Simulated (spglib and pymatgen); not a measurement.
Space group Fm-3m (No. 225); a = 8.560 Å, b = 8.560 Å, c = 8.560 Å, α = 90.00°, β = 90.00°, γ = 90.00°

```csv
atom,site,symmetry,x,y,z
Ba,8c,-43m,0.2500,0.2500,0.2500
Tb,4b,m-3m,0.5000,0.5000,0.5000
Ta,4a,m-3m,0.0000,0.0000,0.0000
O,24e,4m.m,0.0000,0.0000,0.2352
```

### Question
List the strongest reflections for Cu Kα radiation (λ = 1.54184 Å).

### Answer
Simulated powder pattern, Cu Kα, λ = 1.54184 Å (kinematic, ideal powder, no thermal factors, no anomalous dispersion; the 30 strongest lines at most, above 1 %, up to 2θ = 90°):

| 2θ (°) | d (Å) | I/Imax (%) | hkl |
|---|---|---|---|
| 20.75 | 4.280 | 4.4 | (200) |
| 29.52 | 3.026 | 100 | (220) |
| 42.23 | 2.140 | 28 | (400) |
| 47.50 | 1.914 | 2.0 | (420) |
| 52.36 | 1.747 | 41 | (422) |
| 61.26 | 1.513 | 18 | (440) |
| 69.44 | 1.353 | 18 | (620) |
| 77.21 | 1.236 | 6.0 | (444) |
| 84.75 | 1.144 | 22 | (642) |

Structure: Materials Project mp-1207065, relaxed with DFT. (spglib and pymatgen; tolerance 0.01 Å.)
